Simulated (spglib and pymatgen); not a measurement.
# Ti₃Te₄: a form to analyse

An unreduced description of a crystal follows.

```
CELL_PARAMETERS angstrom
     -3.92901     1.94160    -6.19728
    -10.64784    -1.94160     6.19728
     -7.28842     1.94160     0.00000
ATOMIC_POSITIONS crystal
  Te 0.78855 0.45560 0.79426
  Te 0.74811 0.93007 0.30917
  Te 0.95219 0.20097 0.37599
  Te 0.91175 0.67544 0.89090
  Ti 0.89555 0.81477 0.04643
  Ti 0.80475 0.31627 0.63873
  Ti 0.35015 0.56552 0.34258
```

Problem. Reduce this cell to its standard setting and name the space group.

Solution. Monoclinic, point group 2/m, Pearson symbol mS14; the primitive cell holds 7 atoms. Sites, in one of the equivalent choices of origin:

Space group C2/m (No. 12); a = 14.5768 Å, b = 3.8832 Å, c = 7.0492 Å, α = γ = 90.00°, β = 118.46°

```
atom  site  symmetry       x       y       z
----  ----  --------  ------  ------  ------
Ti      2a       2/m  0.0000  0.0000  0.0000
Ti      4i         m  0.2492  0.0000  0.2962
Te      4i         m  0.3646  0.0000  0.0334
Te      4i         m  0.1099  0.0000  0.4517
```

Structure: Materials Project mp-15669, relaxed with DFT. By spglib and pymatgen, symprec 0.01 Å.
